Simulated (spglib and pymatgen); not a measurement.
**ErGa5Co: a form to analyse**

```yaml
crystal:
  lattice:
    - [4.15636, 0.00000, 0.00000]
    - [0.00000, 4.15636, 0.00000]
    - [0.00000, 0.00000, 6.71952]
  atoms:
    - { symbol: Er, position: [0.00000, 0.00000, 0.00000] }
    - { symbol: Ga, position: [0.00000, 0.50000, 0.31012] }
    - { symbol: Ga, position: [0.00000, 0.50000, 0.68988] }
    - { symbol: Ga, position: [0.50000, 0.00000, 0.31012] }
    - { symbol: Ga, position: [0.50000, 0.00000, 0.68988] }
    - { symbol: Ga, position: [0.50000, 0.50000, 0.00000] }
    - { symbol: Co, position: [0.00000, 0.00000, 0.50000] }
```

### Question
Convert this structure to an XYZ file.

### Answer

```xyz
7
Lattice="4.1564 0.0000 0.0000 0.0000 4.1564 0.0000 0.0000 0.0000 6.7195" Properties=species:S:1:pos:R:3 pbc="T T T"
Er     0.0000     0.0000     0.0000
Ga     0.0000     2.0782     2.0839
Ga     0.0000     2.0782     4.6357
Ga     2.0782     0.0000     2.0839
Ga     2.0782     0.0000     4.6357
Ga     2.0782     2.0782     0.0000
Co     0.0000     0.0000     3.3598
```

The structure is the DFT-relaxed one (GGA, GGA+U or r2SCAN) of Materials Project entry mp-1025225. Analysis: spglib and pymatgen, 0.01 Å.
